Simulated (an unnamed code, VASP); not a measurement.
# RbHPd in two plane-wave programs, part 2 of 2

Aim: how closely do two programs agree when they are given the same cell, functional and k mesh? The cell is generated by rule, not measured, and may not be a known phase. The cell is taken from a series of runs on this material, whose earlier steps may have relaxed, scaled, displaced or heated it; both programs get it as it stands.

VASP 6.6.1 and the unnamed code.

So far: Set-up; the unnamed code: relaxation of cell and atoms, PBEsol, pair 1; VASP: relaxation of cell and atoms, PBEsol, pair 1; Side by side.

## 5. The unnamed code: relaxation of cell and atoms, PBEsol, pair 2

Level of this step: the unnamed code beside VASP: Kohn-Sham DFT, plane waves, PBEsol (unnamed code).

The relaxed volume is the usual yardstick between codes: in a stiff, nearly cubic crystal its relative difference is about their pressure difference at one cell divided by the bulk modulus. This pair takes another cell of the material, with 6 atoms against 3 for the pair before.

The cell is taken from a series of runs on this material, whose earlier steps may have relaxed, scaled, displaced or heated it; both programs get it as it stands.

input.yaml reads:

```yaml
crystal:
  lattice:
    - [3.3928256895, -4.3128966708, 0.0]
    - [3.3928256895, 4.3128966708, 0.0]
    - [0.0, 0.0, 4.2871673187]
  atoms:
    - { symbol: Rb, position: [0.0, 0.0, 0.5] }
    - { symbol: Rb, position: [0.5, 0.5, 0.5] }
    - { symbol: H, position: [0.75, 0.25, 0.9983754865] }
    - { symbol: H, position: [0.25, 0.75, 0.0016245135] }
    - { symbol: Pd, position: [0.5, 0.0, 0.0] }
    - { symbol: Pd, position: [0.0, 0.5, 0.0] }
kpoints:
  mp_grid: { grid: [4, 4, 6] }
hamiltonian:
  xc: pbesol
scf:
  occupations: { method: fixed }
output:
  forces: true
  stress: true
  eigenvalues: true
relax:
  adjacent_minimum: "off"
  f_tol: 0.001
  max_steps: 60
  cell: { stress_tol: 0.01 }
```

Launch:

```console
$ dft run input.yaml --threads 8 --pin off --max-ram 14336MiB --backend cpu --events-out ev --progress --plain --runs-dir out
```

Numbers of over 12 decimals in the logs are rounded to 6 here.

What it wrote:

```text
[...]
Crystal: 6 atoms, lattice volume = 125.467 Å³
Basis set: ecut = 420 eV, 2467 PW (Γ), exchange–correlation on 80×80×60 points (8 copies of the dense FFT grid, shifted against one another)
Bands: 34, of which v1, the nominal top of the filled ones, is band 28 counted from 1 (27 counted from 0)
Symmetry: 8 space group operations
[...]
k-points: 28 of 96
[...]
cell:  # Å, volume = 125.6498 Å³
    - [3.392388, -4.299799, 0.0]
    - [3.392388, 4.299799, 0.0]
    - [0.0, 0.0, 4.307033]
  atoms:
    - { symbol: Rb, position: [0, 0, 0.5] }
    - { symbol: Rb, position: [0.5, 0.5, 0.5] }
    - { symbol: H, position: [0.75, 0.25, 0.998444] }
    - { symbol: H, position: [0.25, 0.75, 0.00155554] }
    - { symbol: Pd, position: [0.5, 0.0, 0] }
    - { symbol: Pd, position: [0.0, 0.5, 0] }
[key lines of the parts left out:]
SCF converged after 6 iterations
Free energy (F): -20278.979585 eV
Fermi energy:    7.026941 eV
P = ⅓ Tr σ = -0.0013 GPa (-0.013 kbar)
```

The job ended after 4.7 s (8 threads of Intel Xeon Platinum 8259CL at 2.50GHz (Skylake/Cascade Lake), shared host; peak memory 0.64 GiB).

## 6. VASP: relaxation of cell and atoms, PBEsol, pair 2

The same cell, functional and mesh now go to VASP, with its own data sets.

INCAR reads:

```
SYSTEM = RbHPd
PREC = Accurate
ENCUT = 500
EDIFF = 1E-07
NELM = 120
ISMEAR = 0
SIGMA = 0.01
LREAL = .FALSE.
ALGO = Normal
GGA = PS
NBANDS = 26
LASPH = .TRUE.
LORBIT = 11
LWAVE = .FALSE.
LCHARG = .FALSE.
ISIF = 3
IBRION = 2
NSW = 80
EDIFFG = -0.005
GGA_COMPAT = .FALSE.
NELMIN = 4
EFERMI = MIDGAP
KPAR = 2
```

POSCAR reads:

```
RbHPd
1.0
    3.3928260000     -4.3128970000      0.0000000000
    3.3928260000      4.3128970000      0.0000000000
    0.0000000000      0.0000000000      4.2871670000
Rb H Pd
2 2 2
Direct
    0.0000000000      0.0000000000      0.5000001166
    0.5000000000      0.5000000000      0.5000001166
    0.7499999420      0.2500000580      0.9983756173
    0.2500000580      0.7499999420      0.0016246160
    0.4999999420      0.0000000580      0.0000000000
    0.0000000580      0.4999999420      0.0000000000
```

KPOINTS reads:

```
Automatic mesh
0
Gamma
4 4 6
0 0 0
```

Potentials, in the order of the species: Rb_sv, H and Pd (PBE family, release 64).

Launch:

```console
$ mpirun -np 2 vasp_std
```

What it wrote:

```text
[banner, memory and clock lines left out]
running    2 mpi-ranks, on    1 nodes
[...]
[... a notice as in an earlier step ...]

 LDA part: xc-table for (Slater+PW92), standard interpolation
 POSCAR, INCAR and KPOINTS ok, starting setup
[...]
entering main loop
       N       E                     dE             d eps       ncg     rms          rms(c)
DAV:   1     0.234669448323E+03    0.23467E+03   -0.18424E+04  1456   0.134E+03
DAV:   2    -0.680023966479E+01   -0.24147E+03   -0.23344E+03  1844   0.281E+02
DAV:   3    -0.215403453516E+02   -0.14740E+02   -0.14667E+02  1992   0.671E+01
DAV:   4    -0.219544527134E+02   -0.41411E+00   -0.41345E+00  2078   0.905E+00
[...]
DAV:  12    -0.209428150613E+02   -0.39194E-06   -0.34491E-06  2006   0.865E-03    0.415E-03
DAV:  13    -0.209428152327E+02   -0.17145E-06   -0.59639E-07  1734   0.439E-03    0.675E-04
DAV:  14    -0.209428152163E+02    0.16411E-07   -0.19525E-08   900   0.757E-04
   1 F= -.20942815E+02 E0= -.20942815E+02  d E =-.209428E+02
[... from here on, the cycles between the ionic steps are left out ...]
   2 F= -.20942903E+02 E0= -.20942903E+02  d E =-.881495E-04
   3 F= -.20942908E+02 E0= -.20942908E+02  d E =-.932759E-04
   4 F= -.20942939E+02 E0= -.20942939E+02  d E =-.305123E-04
   5 F= -.20942996E+02 E0= -.20942996E+02  d E =-.877941E-04
   6 F= -.20942956E+02 E0= -.20942956E+02  d E =-.472210E-04
   7 F= -.20943006E+02 E0= -.20943006E+02  d E =-.974673E-04
   8 F= -.20943029E+02 E0= -.20943029E+02  d E =-.227716E-04
 trial-energy change:   -0.000023  1 .order   -0.000023   -0.000030   -0.000016
 step:   4.5515(harm=  4.5515)  dis= 0.00002  next Energy=   -20.943039 (dE=-0.328E-04)
 reached required accuracy - stopping structural energy minimisation
```

OUTCAR, selected parts (step 6):

```text
  Total       -0.0056413     -0.0267757     -0.0094901      0.0000000      0.0000000      0.0000000
  in kB       -0.0718010     -0.3407949     -0.1207876      0.0000000      0.0000000      0.0000000
  external PRESSURE =      -0.1777945 kB  Pullay stress =       0.0000000 kB

 POSITION                                       TOTAL-FORCE (eV/Angst)
 -----------------------------------------------------------------------------------
      0.00000      0.00000      2.15288         0.000000     -0.000000      0.000000
      3.39543      0.00000      2.15288        -0.000000     -0.000000      0.000000
      3.39543     -2.15255      4.29880         0.000000      0.000000      0.000067
      3.39543      2.15255      0.00695         0.000000      0.000000     -0.000067
      1.69772     -2.15255      4.30575         0.000000      0.000000      0.000000
      1.69772      2.15255     -0.00000         0.000000     -0.000000      0.000000
 -----------------------------------------------------------------------------------
    total drift:                               -0.000000      0.000000     -0.000138

  FREE ENERGIE OF THE ION-ELECTRON SYSTEM (eV)
  ---------------------------------------------------
  free  energy   TOTEN  =       -20.9430287312 eV

  energy  without entropy=      -20.9430287312  energy(sigma->0) =      -20.94302873

[... 1 part as in an earlier step ...]

[... 3 further parts left out ...]
[key lines of the parts left out:]
E-fermi :   2.1359
```

The run keeps the 8 symmetry operations of its start, so it cannot find a distortion of lower symmetry.

## 7. Side by side

What differs besides the data sets and the points named for the pairs above, as far as they apply: fixed occupations in the unnamed code, narrow Gaussian smearing in VASP; the data sets hold 56 valence electrons in the unnamed code (on its default PAW (the set named soft_2) files) and 40 in VASP. Total energies have different zeros and are not compared.

The two programs side by side:

| quantity | unnamed code | VASP | difference |
| --- | --- | --- | --- |
| volume (Å³) | 125.65 | 125.88 | -0.18 % |
| edge a after relaxation, in the typed setting (Å) | 5.477 | 5.483 | -0.11 % |
| edge c after relaxation, in the typed setting (Å) | 4.307 | 4.306 | +0.03 % |

## 8. VASP: relaxation of cell and atoms, PBEsol, pair 3

The relaxed volume is the usual yardstick between codes: in a stiff, nearly cubic crystal its relative difference is about their pressure difference at one cell divided by the bulk modulus. Its start cell is another than that of the pair before, and may be another structure of the material.

INCAR is that of step 6.

POSCAR reads:

```
RbHPd
1.0
    5.6278700000      0.0000000000      0.0000000000
    0.0000000000      4.6000780000      0.0000000000
    0.0000000000      0.0000000000      5.1013040000
Rb H Pd
2 2 2
Direct
    0.7499999112      0.5000000000      0.3269530693
    0.2499999112      0.5000000000      0.6730467347
    0.7499999112      0.0000000000      0.8015301578
    0.2499999112      0.0000000000      0.1984698422
    0.0000000000      0.0000000000      0.0000000000
    0.5000000000      0.0000000000      0.0000000000
```

KPOINTS reads:

```
Automatic mesh
0
Gamma
4 6 6
0 0 0
```

Launch:

```console
$ mpirun -np 2 vasp_std
```

What it wrote:

```text
[... set-up lines as in an earlier step ...]
 entering main loop
       N       E                     dE             d eps       ncg     rms          rms(c)
DAV:   1     0.235329758594E+03    0.23533E+03   -0.17871E+04  2496   0.131E+03
DAV:   2    -0.812801209378E+01   -0.24346E+03   -0.23647E+03  3250   0.280E+02
DAV:   3    -0.219598816721E+02   -0.13832E+02   -0.13768E+02  3536   0.651E+01
DAV:   4    -0.223052302626E+02   -0.34535E+00   -0.34490E+00  3526   0.868E+00
[...]
DAV:  12    -0.211368920020E+02   -0.51019E-05   -0.23544E-05  3200   0.229E-02    0.539E-03
DAV:  13    -0.211368930849E+02   -0.10829E-05   -0.24492E-06  3034   0.866E-03    0.122E-03
DAV:  14    -0.211368931738E+02   -0.88924E-07   -0.16368E-07  2414   0.225E-03
   1 F= -.21136893E+02 E0= -.21136893E+02  d E =-.211369E+02
[...]
N       E                     dE             d eps       ncg     rms          rms(c)
DAV:   1    -0.211379566230E+02   -0.10635E-02   -0.18219E-02  2538   0.937E-01    0.209E-01
DAV:   2    -0.211371284489E+02    0.82817E-03   -0.77408E-03  2862   0.518E-01    0.863E-02
DAV:   3    -0.211369775390E+02    0.15091E-03   -0.65339E-04  2730   0.154E-01    0.295E-02
DAV:   4    -0.211369521196E+02    0.25419E-04   -0.14715E-04  3408   0.526E-02    0.104E-02
DAV:   5    -0.211369511607E+02    0.95888E-06   -0.15085E-05  3056   0.214E-02    0.518E-03
DAV:   6    -0.211369499963E+02    0.11644E-05   -0.15284E-06  3110   0.825E-03    0.240E-03
DAV:   7    -0.211369498451E+02    0.15124E-06   -0.31167E-07  2414   0.295E-03    0.117E-03
DAV:   8    -0.211369499268E+02   -0.81699E-07   -0.63407E-08  1338   0.162E-03
   2 F= -.21136950E+02 E0= -.21136950E+02  d E =-.567530E-04
 trial-energy change:   -0.000057  1 .order   -0.000058   -0.000109   -0.000007
 step:   1.0779(harm=  1.0710)  dis= 0.00051  next Energy=   -21.136950 (dE=-0.570E-04)
 reached required accuracy - stopping structural energy minimisation
```

OUTCAR, selected parts (step 8):

```text
  Total       -0.0107798      0.0194375      0.0112023      0.0000000      0.0000000      0.0000000
  in kB       -0.1305850      0.2354633      0.1357026      0.0000000      0.0000000      0.0000000
  external PRESSURE =       0.0801936 kB  Pullay stress =       0.0000000 kB

 POSITION                                       TOTAL-FORCE (eV/Angst)
 -----------------------------------------------------------------------------------
      4.22356      2.30090      1.66904         0.000000     -0.000000      0.004790
      1.40785      2.30090      3.43463        -0.000000      0.000000     -0.004790
      4.22356      0.00000      4.09027         0.000000      0.000000      0.002195
      1.40785      0.00000      1.01340        -0.000000      0.000000     -0.002195
      0.00000      0.00000      0.00000         0.000000      0.000000      0.000000
      2.81571      0.00000     -0.00000         0.000000      0.000000      0.000000
 -----------------------------------------------------------------------------------
    total drift:                               -0.000099     -0.000000      0.000846

  FREE ENERGIE OF THE ION-ELECTRON SYSTEM (eV)
  ---------------------------------------------------
  free  energy   TOTEN  =       -21.1369499268 eV

  energy  without entropy=      -21.1369499268  energy(sigma->0) =      -21.13694993

[... 1 part as in an earlier step ...]

[... 3 further parts left out ...]
[key lines of the parts left out:]
E-fermi :   1.9184
```

## 9. The unnamed code: relaxation of cell and atoms, PBEsol, pair 3

The same cell, functional and mesh now go to the unnamed code, which takes its cutoff from its data sets.

The cell is taken from a series of runs on this material, whose earlier steps may have relaxed, scaled, displaced or heated it; both programs get it as it stands.

input.yaml, the sections that differ from step 5:

```yaml
crystal:
  lattice:
    - [5.627869605, 0.0, 0.0]
    - [0.0, 4.6000783122, 0.0]
    - [0.0, 0.0, 5.10130359]
  atoms:
    - { symbol: Rb, position: [0.75, 0.5, 0.3269531405] }
    - { symbol: Rb, position: [0.25, 0.5, 0.6730468595] }
    - { symbol: H, position: [0.75, 0.0, 0.8015301549] }
    - { symbol: H, position: [0.25, 0.0, 0.1984698451] }
    - { symbol: Pd, position: [0.0, 0.0, 0.0] }
    - { symbol: Pd, position: [0.5, 0.0, 0.0] }
kpoints:
  mp_grid: { grid: [4, 6, 6] }
# hamiltonian, scf, output, relax: as in step 5
```

Launch:

```console
$ dft run input.yaml --threads 8 --pin off --max-ram 14336MiB --backend cpu --events-out ev --progress --plain --runs-dir out
```

What it wrote:

```text
[...]
Crystal: 6 atoms, lattice volume = 132.066 Å³
Basis set: ecut = 420 eV, 2609 PW (Γ), exchange–correlation on 80×64×72 points (8 copies of the dense FFT grid, shifted against one another)
Bands: 34, of which v1, the nominal top of the filled ones, is band 28 counted from 1 (27 counted from 0)
Symmetry: 8 space group operations
[...]
k-points: 48 of 144
[...]
cell:  # Å, volume = 132.1146 Å³
    - [5.631218, 0.0, 0.0]
    - [0.0, 4.597479, 0.0]
    - [0.0, 0.0, 5.103036]
  atoms:
    - { symbol: Rb, position: [0.75, 0.5, 0.326980] }
    - { symbol: Rb, position: [0.25, 0.5, 0.673020] }
    - { symbol: H, position: [0.75, 0.0, 0.801880] }
    - { symbol: H, position: [0.25, 0.0, 0.198120] }
    - { symbol: Pd, position: [0.0, 0.0, 0.0] }
    - { symbol: Pd, position: [0.5, 0.0, 0.0] }
[key lines of the parts left out:]
SCF converged after 5 iterations
Free energy (F): -20279.169636 eV
Fermi energy:    6.495135 eV
P = ⅓ Tr σ = -0.0011 GPa (-0.011 kbar)
```

It took 10 s on 8 threads of Intel Xeon Platinum 8259CL at 2.50GHz (Skylake/Cascade Lake), shared host; peak memory 0.68 GiB.

## 10. Side by side

What differs besides the data sets and the points named for the pairs above, as far as they apply: the data sets hold 56 valence electrons in the unnamed code (on its default PAW (the set named soft_2) files) and 40 in VASP. Total energies have different zeros and are not compared.

Compared:

| quantity | unnamed code | VASP | difference |
| --- | --- | --- | --- |
| volume (Å³) | 132.11 | 132.26 | -0.11 % |
| edge a after relaxation, in the typed setting (Å) | 5.631 | 5.631 | +0.00 % |
| edge b after relaxation, in the typed setting (Å) | 4.598 | 4.602 | -0.09 % |
| edge c after relaxation, in the typed setting (Å) | 5.103 | 5.104 | -0.01 % |

## 11. What came out

```yaml
difference_in_volume_relaxation_of_cell_and_atoms_pbesol_pair_1: -0.34 %
difference_in_volume_relaxation_of_cell_and_atoms_pbesol_pair_2: -0.18 %
difference_in_volume_relaxation_of_cell_and_atoms_pbesol_pair_3: -0.11 %
```

The difference in volume is -0.34 % (relaxation of cell and atoms, PBEsol, pair 1), within the 1.2 % picked in this series as the mark of a large difference, as far as the stopping tolerances let one tell. The data sets hold unlike numbers of valence electrons (28 in the unnamed code and 20 in VASP and 56 in the unnamed code and 40 in VASP), so part of the differences may come from the potentials. 2 further pairs of this series are not shown here. How closely two codes agree says nothing of how well the functional describes the real material.

[Lines on the potential files, build, host, timing and source positions are cut from VASP's logs without a mark.]

[Logs are printed without paths, hosts, clocks, repeated set-up lines and the standing remarks that a program may print on its own settings, such as how far it seeks lower states.]

[Hosts, paths, dates, database ids (printed as entryN), source tags and the programs' standing remarks are cut or masked in the printed files.]

[VASP runs that did not converge can be left out without a line of their own.]
